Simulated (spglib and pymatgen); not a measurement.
Er3Co11B4: a form to analyse

```cif
data_B4Co11Er3
_chemical_formula_sum 'Er3 Co11 B4'
_space_group_name_H-M_alt 'P6/mmm'
_space_group_IT_number 191
_space_group_name_Hall '-P 6 2'
_cell_length_a 4.99756
_cell_length_b 4.99756
_cell_length_c 9.74310
_cell_angle_alpha 90.000
_cell_angle_beta 90.000
_cell_angle_gamma 120.000
loop_
_atom_site_label
_atom_site_type_symbol
_atom_site_symmetry_multiplicity
_atom_site_Wyckoff_symbol
_atom_site_fract_x
_atom_site_fract_y
_atom_site_fract_z
_atom_site_occupancy
Er1 Er 1 a 0.00000 0.00000 0.00000 1
Er2 Er 2 e 0.00000 0.00000 0.34226 1
Co1 Co 2 c 0.33333 0.66667 0.00000 1
Co2 Co 3 g 0.50000 0.50000 0.50000 1
Co3 Co 6 i 0.50000 0.50000 0.20160 1
B1 B 4 h 0.33333 0.66667 0.34974 1
```

### Question
List the strongest reflections for Fe Kα radiation (λ = 1.93735 Å).

### Answer
Simulated powder pattern, Fe Kα, λ = 1.93735 Å (kinematic, ideal powder, no thermal factors, no anomalous dispersion; the 30 strongest lines at most, above 1 %, up to 2θ = 90°):

| 2θ (°) | I/Imax (%) | hkl |
|---|---|---|
| 25.87 | 28 | (1 0 -1 0) |
| 28.35 | 1.6 | (1 0 -1 1) |
| 34.71 | 2.6 | (0003) |
| 43.79 | 100 | (1 0 -1 3) |
| 45.62 | 30 | (1 1 -2 0) |
| 46.87 | 5.1 | (0004) |
| 47.18 | 3.1 | (1 1 -2 1) |
| 51.66 | 6.5 | (1 1 -2 2) |
| 53.18 | 83 | (2 0 -2 0) |
| 54.30 | 7.4 | (1 0 -1 4) |
| 54.59 | 3.2 | (2 0 -2 1) |
| 58.57 | 85 | (1 1 -2 3) |
| 58.66 | 2.5 | (2 0 -2 2) |
| 59.62 | 3.1 | (0005) |
| 72.62 | 4.7 | (2 1 -3 0) |
| 73.24 | 9.3 | (0006) |
| 73.56 | 2.5 | (2 0 -2 4) |
| 78.16 | 1.3 | (1 1 -2 5) |
| 79.16 | 6.3 | (1 0 -1 6) |
| 83.06 | 35 | (2 1 -3 3) |
| 83.97 | 2.1 | (2 0 -2 5) |
| 84.36 | 5.7 | (3 0 -3 0) |
| 88.21 | 1.7 | (0007) |
| 88.90 | 1.4 | (3 0 -3 2) |

Coordinates from mp-1181434 of the Materials Project (computed, not measured). Analysis: spglib and pymatgen, 0.01 Å.
